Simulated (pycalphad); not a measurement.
All values are pycalphad results on the COST 507 light-alloy database (1999) (1 atm), not direct measurements. These are 1990s assessments: newer ones move some temperatures and phases. Kinetics are ignored, which matters at the lower temperatures.

Molar enthalpy of Al-72.2Zr (at.%) in equilibrium (SER reference):

```json
[
 {"T (°C)": "2077", "H (kJ/mol)": "62.47", "phases": "liquid"},
 {"T (°C)": "1997", "H (kJ/mol)": "59.33", "phases": "liquid"},
 {"T (°C)": "1917", "H (kJ/mol)": "56.19", "phases": "liquid"},
 {"T (°C)": "1837", "H (kJ/mol)": "53.05", "phases": "liquid"},
 {"T (°C)": "1757", "H (kJ/mol)": "49.93", "phases": "liquid"},
 {"T (°C)": "1677", "H (kJ/mol)": "46.85", "phases": "liquid"},
 {"T (°C)": "1597", "H (kJ/mol)": "43.80", "phases": "liquid"},
 {"T (°C)": "1517", "H (kJ/mol)": "40.79", "phases": "liquid"},
 {"T (°C)": "1477", "H (kJ/mol)": "39.30", "phases": "liquid"},
 {"T (°C)": "1437", "H (kJ/mol)": "37.82", "phases": "liquid"},
 {"T (°C)": "1357", "H (kJ/mol)": "18.88", "phases": "bcc + AL3ZR5"},
 {"T (°C)": "1317", "H (kJ/mol)": "17.13", "phases": "bcc + AL3ZR5"},
 {"T (°C)": "1277", "H (kJ/mol)": "15.45", "phases": "bcc + AL3ZR5"},
 {"T (°C)": "1197", "H (kJ/mol)": "10.79", "phases": "ALZR2 + bcc"},
 {"T (°C)": "1117", "H (kJ/mol)": "7.66", "phases": "ALZR2 + bcc"},
 {"T (°C)": "1037", "H (kJ/mol)": "4.69", "phases": "ALZR2 + bcc"},
 {"T (°C)": "957", "H (kJ/mol)": "-0.80", "phases": "ALZR3 + ALZR2"},
 {"T (°C)": "877", "H (kJ/mol)": "-3.50", "phases": "ALZR3 + ALZR2"},
 {"T (°C)": "797", "H (kJ/mol)": "-6.17", "phases": "ALZR3 + ALZR2"},
 {"T (°C)": "717", "H (kJ/mol)": "-8.81", "phases": "ALZR3 + ALZR2"},
 {"T (°C)": "637", "H (kJ/mol)": "-11.43", "phases": "ALZR3 + ALZR2"},
 {"T (°C)": "557", "H (kJ/mol)": "-13.97", "phases": "ALZR3 + ALZR2"},
 {"T (°C)": "477", "H (kJ/mol)": "-16.45", "phases": "ALZR3 + ALZR2"},
 {"T (°C)": "397", "H (kJ/mol)": "-18.85", "phases": "ALZR3 + ALZR2"},
 {"T (°C)": "317", "H (kJ/mol)": "-21.18", "phases": "ALZR3 + ALZR2"},
 {"T (°C)": "237", "H (kJ/mol)": "-23.46", "phases": "ALZR3 + ALZR2"}
]
```

Cooling from 1437 °C to 1357 °C, across the freezing range, releases 18.9 kJ/mol, or 258 J/g. The slope is 37 J/(mol K) in the liquid and 44 J/(mol K) just below the solidus, where it includes any heat of precipitation. Liquidus 1410 °C, solidus 1376 °C. Changes were sought between steps of 40 K, so a narrower field can be missed.

Database names, with the compositions (at.%) that they take in these runs: AL3ZR5: Zr 62 Al 38; ALZR2: Zr 67 Al 33; ALZR3: Zr 75 Al 25.
